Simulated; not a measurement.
Caution, from a PySCF single point (PBE0-D3(BJ)/def2-TZVPD) at this geometry: the restricted solution is unstable towards spin-unrestricted or complex orbitals, so a lower solution exists and this singlet may not be the ground state. This singlet lies 0.23 eV below the relaxed triplet at the level frozen-core CCSD(T)/aug-cc-pVTZ // PBE0-D3(BJ)/def2-TZVPD (unnamed code); other levels give the other order.

A geometry relaxed with the unnamed code with PBE0-D3(BJ)/def2-TZVPD, charge -1, multiplicity 1:

```xyz
5

F      2.9668     0.0265    -0.2931
Al    -0.9071     0.0243    -0.4308
H     -1.7834    -1.3091    -0.0118
Al     1.5108    -0.0339     0.5835
H     -1.7871     1.2921     0.1523
```

Task: Write the SMILES of this molecule.

Result: `[F][Al-][AlH2]`
